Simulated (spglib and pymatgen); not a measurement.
TaCr2 structure problem

A powder of TaCr2 is cubic.

Simulated powder pattern, Cu Kα, λ = 1.54184 Å (kinematic, ideal powder, no thermal factors, no anomalous dispersion; the 18 strongest lines at most, above 1 %, up to 2θ = 90°):

```json
[
 {"2θ (°)": "22.32", "I/Imax (%)": "29"},
 {"2θ (°)": "36.86", "I/Imax (%)": "79"},
 {"2θ (°)": "43.51", "I/Imax (%)": "100"},
 {"2θ (°)": "45.55", "I/Imax (%)": "9.6"},
 {"2θ (°)": "53.11", "I/Imax (%)": "2.9"},
 {"2θ (°)": "58.31", "I/Imax (%)": "8.3"},
 {"2θ (°)": "66.39", "I/Imax (%)": "30"},
 {"2θ (°)": "71.00", "I/Imax (%)": "30"},
 {"2θ (°)": "78.43", "I/Imax (%)": "21"},
 {"2θ (°)": "82.78", "I/Imax (%)": "7.0"},
 {"2θ (°)": "89.96", "I/Imax (%)": "14"}
]
```

**Question.** Assign Miller indices and find the cell.

**Answer.** With 1/d² = (h² + k² + l²)/a², the values of sin²θ stand in the ratios 3 : 8 : 11 : 12 : 16 : 19 : 24 : 27 : 32 : 35 : 40. Centring F, a = 6.8979 Å, b = 6.8979 Å, c = 6.8979 Å, α = 90.00°, β = 90.00°, γ = 90.00°. Lines: 22.32° (111), 36.86° (220), 43.51° (311), 45.55° (222), 53.11° (400), 58.31° (331), 66.39° (422), 71.00° (511)+(333), 78.43° (440), 82.78° (531), 89.96° (620). The structure behind the pattern has space group Fd-3m, origin choice 1 (No. 227); the lines alone need not fix it.

Coordinates from mp-2385 of the Materials Project (computed, not measured). Worked out with spglib and pymatgen to 0.01 Å.
